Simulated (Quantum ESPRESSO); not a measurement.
Field gradients of Sr₂H₃I from PBE PAW (JTH datasets; density from pw.x of a modified build of Quantum ESPRESSO, gradients reconstructed from it by a script). The input of pw.x:

```
&CONTROL
  calculation = 'scf'
  prefix = 'x'
  pseudo_dir = './pseudo'
  outdir = './out'
  tprnfor = .true.
/
&SYSTEM
  ibrav = 0
  nat = 6
  ntyp = 3
  ecutwfc = 60
  ecutrho = 240
  occupations = 'fixed'
  nbnd = 19
/
&ELECTRONS
  conv_thr = 1e-11
/
ATOMIC_SPECIES
Sr 87.620 Sr.GGA_PBE-JTH.UPF
H 1.008 H.GGA_PBE-JTH.UPF
I 126.904 I.GGA_PBE-JTH.UPF
CELL_PARAMETERS angstrom
    4.242730016715     0.000000000000     0.000000000000
   -2.121365008358     3.674311975874     0.000000000000
    0.000000000000     0.000000000000     7.682750000000
ATOMIC_POSITIONS crystal
Sr     0.666667000000     0.333333000000     0.678660000000
Sr     0.333333666667     0.666666333333     0.321340000000
H      0.000000333333    -0.000000333333     0.500000000000
H      0.666667000000     0.333333000000     0.357250000000
H      0.333333666667     0.666666333333     0.642750000000
I      0.000000333333    -0.000000333333     0.000000000000
K_POINTS automatic
6 6 3 0 0 0
```
The geometry is a computed Materials Project entry, not a measured one. It is Sr2H3I in P-3m1; whether this form has been observed was not checked. Stability against distortions was not tested.

Vzz is the sum of three terms, each taken along its main axis: the smooth valence density, the ions (nucleus and frozen core) with the augmentation charges of all other spheres, and the all-electron minus smooth density in the atom's own sphere. The split hangs on the datasets.  Cores are frozen. Sr, I had no test against all-electron runs. Spin–orbit coupling is left out, a limit on I.

```
site             smooth valence density  ions and other spheres  own sphere  Vzz (a.u.)
---------------  ----------------------  ----------------------  ----------  ----------
Sr (atoms 1, 2)                   0.011                  -0.005           …           …
I (atom 6)                       -0.067                   0.078           …           …
```

### Question
Some entries are withheld; supply them.

### Answer

- Sr (atoms 1, 2), own sphere: 0.312
- Sr (atoms 1, 2), Vzz (a.u.): 0.318
- I (atom 6), own sphere: 1.120
- I (atom 6), Vzz (a.u.): 1.131
